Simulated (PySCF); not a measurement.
Gas-phase reaction: 3 H2 + 3 C4H6 (butadiene) → 4 C3H6 (cyclic)

Energies from PySCF (xtb for GFN2), thermal terms from the rigid-rotor harmonic-oscillator model, ideal gas at 1 bar. 'Table' is the NASA 1993 thermochemical table (part measured, part estimated). † marks an energy on the PBE0/def2-TZVP geometry and frequencies; other levels use their own. CCSD(T) freezes the core. 6-31G* has spherical d functions here. All species are closed-shell singlets. CCSD(T) isn't extrapolated to the basis-set limit.

```json
[
 {"level": "table", "ΔH°(298 K), kJ": "-116.8"},
 {"level": "CCSD(T)/def2-TZVPP†", "ΔH°(298 K), kJ": "___"},
 {"level": "GFN2-xTB", "ΔH°(298 K), kJ": "___"},
 {"level": "HF/6-31G*", "ΔH°(298 K), kJ": "___"},
 {"level": "HF/def2-TZVP†", "ΔH°(298 K), kJ": "-104.1"},
 {"level": "ωB97X-V/def2-TZVP†", "ΔH°(298 K), kJ": "-214.4"}
]
```

### Question
What belongs in the gaps?

### Answer

- CCSD(T)/def2-TZVPP†, ΔH°(298 K), kJ: -123.7
- GFN2-xTB, ΔH°(298 K), kJ: -391.4
- HF/6-31G*, ΔH°(298 K), kJ: -165.3
